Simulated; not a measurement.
Input and output of a self-consistent single point for KCl (I4mm, 2 atoms in the cell) (unnamed code).

Method of the run: PBE (plane waves, PAW; the unnamed code).

```yaml
crystal:
  lattice:
    - [0.00000, 3.13557, 3.13557]
    - [3.13557, 0.00000, 3.13557]
    - [3.13557, 3.13557, 0.00000]
  atoms:
    - { symbol: K, position: [0.00797, 0.00797, 0.99203] }
    - { symbol: Cl, position: [0.50000, 0.50000, 0.50000] }
```

Reference input (self-consistent single point, DFT, PBE, plane waves, default PAW files): basis.ecutwfc = 420 eV; kpoints.mp_grid.grid = 7 7 7; hamiltonian.xc = pbe; hamiltonian.pseudopotentials = {kind: paw} (the program's default PAW files); scf.occupations.method = fermi_dirac; scf.occupations.width = 0.02 eV. This run's input differs from it in these lines:

Input for the unnamed code:
```diff
@@ -10,3 +10,3 @@
 basis:
-  ecutwfc: 420.0
+  ecutwfc: 230.0
 kpoints:
```

Log, with long lists cut:

```
SCF iter   1: F=—  HF=-2620.802087 eV  |F-HF|=—  |Δ(HF+E_count)|=         —  Δρ=8.79e-3  dr2=1.38e-2  ethr=1.77e-3  ⟨swp⟩=7.0  Hψ=3132  notcnv=0
all-band conjugate gradients solve this SCF's bands
preconditioner: auto → none
SCF iter   2: F=—  HF=-2620.799998 eV  |F-HF|=—  |Δ(HF+E_count)|=   2.09e-3  Δρ=3.75e-3  dr2=1.76e-3  ethr=8.63e-5  ⟨swp⟩=2.0  Hψ=1280  notcnv=0
SCF iter   3: F=—  HF=-2620.800782 eV  |F-HF|=—  |Δ(HF+E_count)|=   7.84e-4  Δρ=8.46e-4  dr2=8.75e-5  ethr=1.10e-5  ⟨swp⟩=2.0  Hψ=960  notcnv=0
SCF iter   4: F=—  HF=-2620.800779 eV  |F-HF|=—  |Δ(HF+E_count)|=   2.95e-6  Δρ=3.77e-5  dr2=4.95e-7  ethr=5.47e-7  ⟨swp⟩=2.0  Hψ=800  notcnv=0
SCF iter   5: F=—  HF=-2620.800780 eV  |F-HF|=—  |Δ(HF+E_count)|=   5.09e-7  Δρ=1.90e-5  dr2=3.04e-7  ethr=3.09e-9  ⟨swp⟩=2.0  Hψ=760  notcnv=0
SCF iter   6: F=-2620.800780 eV  HF=-2620.800780 eV  |F-HF|=4.10e-10  |Δ(HF+E_count)|=   1.10e-7  Δρ=1.09e-6  dr2=3.81e-10  ethr=6.25e-10  ⟨swp⟩=2.1  Hψ=1610  notcnv=0
SCF 1 converged in 6 iterations: F = -2620.800780 eV  dr2 = 3.81e-10
Free energy (F): -2620.800780 eV
Internal energy: -2620.800780 eV  (E = F + TS)
E sigma→0 (E₀):  -2620.800780 eV
Fermi energy:    3.560051 eV
--- Forces (eV/Å), atoms counted from 1 ---
  atom   1  K     -0.00000000    -0.00000000    -0.06427468
  atom   2  Cl     0.00000000     0.00000000     0.06427676
--- Stress (GPa, compression-positive) ---
        1.007227       0.000000       0.000000
        0.000000       1.007227       0.000000
        0.000000       0.000000       1.072859
  P = ⅓ Tr σ = 1.0291 GPa (10.291 kbar)
  The stress holds the Pulay correction. Without it, at fixed plane waves, as pw.x and ABINIT print it: P = -5.2552 GPa
```

The run converged in 6 iterations. Against the reference run the free energy rises by 207 meV/atom, the pressure hardly changes (0.98 to 1.03 GPa), the largest force goes from 0.070 to 0.064 eV/Å and the gap on the mesh moves little (5.226 to 5.229 eV).

The starting cell has typed, rounded lattice constants, without a prior relaxation at this level. Its lattice was rescaled by up to half a per cent. One atom was moved a little off its site on purpose. The unnamed code's pressure includes its estimate of the finite-basis (Pulay) stress. Without the estimate this run gives -5.26 GPa. The cutoff lies below the one recommended for these files.
